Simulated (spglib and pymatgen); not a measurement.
Space group Cmcm (No. 63); a = 4.2708 Å, b = 16.6131 Å, c = 4.2129 Å, α = β = γ = 90.00°

| atom | site | symmetry | x | y | z |
|---|---|---|---|---|---|
| Pr | 4c | m2m | 0.0000 | 0.1089 | 0.2500 |
| Co | 4c | m2m | 0.0000 | 0.3167 | 0.2500 |
| Ge | 4c | m2m | 0.0000 | 0.4540 | 0.2500 |
| Ge | 4c | m2m | 0.0000 | 0.2502 | 0.7500 |

Task: List all atoms of the conventional cell.

Result: 16 atoms, in fractional coordinates:

```
atom       x       y       z
----  ------  ------  ------
Pr    0.0000  0.1089  0.2500
Pr    0.0000  0.8911  0.7500
Pr    0.5000  0.3911  0.7500
Pr    0.5000  0.6089  0.2500
Co    0.0000  0.3167  0.2500
Co    0.0000  0.6833  0.7500
Co    0.5000  0.1833  0.7500
Co    0.5000  0.8167  0.2500
Ge    0.0000  0.4540  0.2500
Ge    0.0000  0.5460  0.7500
Ge    0.5000  0.0460  0.7500
Ge    0.5000  0.9540  0.2500
Ge    0.0000  0.2502  0.7500
Ge    0.0000  0.7498  0.2500
Ge    0.5000  0.2498  0.2500
Ge    0.5000  0.7502  0.7500
```

Coordinates from mp-1079064 of the Materials Project (computed, not measured). By spglib and pymatgen, symprec 0.01 Å.
